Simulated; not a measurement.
A set of related cells and their density of states at the Fermi level.

Cell A: AlV2C (P6₃/mmc), 8 atoms in the cell, the relaxed perfect crystal repeated, atoms not moved again; this is a cell whose start was taken from, or built on, an entry of a structure database, and that this text hasn't matched to a measured one; spin state with PBE: no moments, k-point mesh 18×18×4 on the run's own vectors.

Cell B: a slab of AlV2C (P6₃/mmc) cut along (0001), 8 atoms, hexagonal cell of 2.91 Å (7.3 Å²), symmetry P3m1 within 0.02 Å, 10.9 Å thick under 16 Å of vacuum, in-plane vectors held at the crystal's; planes from bottom to top: (Al | V | C | V) × 2, its two faces unlike (dipole correction applied); all atoms within 0.5 Å of the crystal's sites, in a cell too small to show a reconstruction; the host is a cell whose start was taken from, or built on, an entry of a structure database, and that this text hasn't matched to a measured one; spin state with PBE: no moments, k-point mesh 18×18×1.
```yaml
crystal:
  lattice:
    - [2.90632, 0.00000, 0.00000]
    - [-1.45316, 2.51695, 0.00000]
    - [0.00000, 0.00000, 26.98987]
  atoms:
    - { symbol: Al, position: [0.33333, 0.66667, 0.29665] }
    - { symbol: Al, position: [0.66667, 0.33333, 0.53967] }
    - { symbol: V, position: [0.33333, 0.66667, 0.45964] }
    - { symbol: V, position: [0.66667, 0.33333, 0.37662] }
    - { symbol: V, position: [0.66667, 0.33333, 0.70141] }
    - { symbol: V, position: [0.33333, 0.66667, 0.62044] }
    - { symbol: C, position: [0.00000, 0.00000, 0.66259] }
    - { symbol: C, position: [0.00000, 0.00000, 0.41818] }
```

All numbers come from an electronic-structure code, plane waves with PAW, its PAW set soft_1, cutoff 420 eV. The structures are at rest with PBE, within the held lattices. Neutral cells; Fermi-Dirac smearing of at most 0.10 eV in the solids, energies taken to zero width. No structure search was made; lower ones may exist. No correction for cell size. A dispersion term ran beside these levels; it doesn't touch the electrons. Both spins, broadened by a Gaussian of 0.2 eV on the run's mesh.

Q: Give the density of states at the Fermi level (states/eV per atom) at the level PBE, cell by cell.

A: 
| cell | PBE |
|---|---|
| A | 0.56 |
| B | 0.75 |

With PBE the value of B exceeds that of A by 0.19 states/eV per atom.
